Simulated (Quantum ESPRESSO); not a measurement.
**Rb2ScTlF6: field gradients at the nuclei**

```
CELL_PARAMETERS angstrom
      0.00000     4.69956     4.69956
      4.69956     0.00000     4.69956
      4.69956     4.69956     0.00000
ATOMIC_POSITIONS crystal
  Rb 0.75000 0.75000 0.75000
  Rb 0.25000 0.25000 0.25000
  Sc 0.00000 0.00000 0.00000
  Tl 0.50000 0.50000 0.50000
  F  0.78333 0.21667 0.21667
  F  0.21667 0.78333 0.78333
  F  0.21667 0.78333 0.21667
  F  0.78333 0.21667 0.78333
  F  0.21667 0.21667 0.78333
  F  0.78333 0.78333 0.21667
```
The geometry is a computed Materials Project entry, not a measured one. It is Rb2ScTlF6 in Fm-3m; whether this form has been observed was not checked. Stability against distortions was not tested. The run has no spin polarisation.

Convention: |Vzz| is the largest principal value, η_Q = (Vxx − Vyy)/Vzz, |C_Q| = |eQVzz/h|. Cores are frozen. Against all-electron runs on small test molecules, this scheme's |Vzz| missed by −6 to +4 % (−29 % in KF) on F.

Quadrupole moments taken as inputs (sizes, barn, from the tables of PySCF and pymatgen): ⁸⁵Rb 0.276, ⁴⁵Sc 0.22.

What do the calculations give at each independent site (field gradients by the PAW reconstruction of the field gradient on a scalar-relativistic PBE ground state (a modified build of Quantum ESPRESSO, JTH datasets), 22.5 Ha, k-mesh 4×4×4 through Γ)?


```tsv
site	site symmetry	Vzz (10²¹ V/m²)	η_Q	∣C_Q∣ (MHz)
Rb (atoms 1, 2)	-43m	0	–	0 (⁸⁵Rb)
Sc (atom 3)	m-3m	0	–	0 (⁴⁵Sc)
Tl (atom 4)	m-3m	0	–	–
F (atoms 5, 6, 7, 8, 9, 10)	4mm	2.63	0.00	–
```
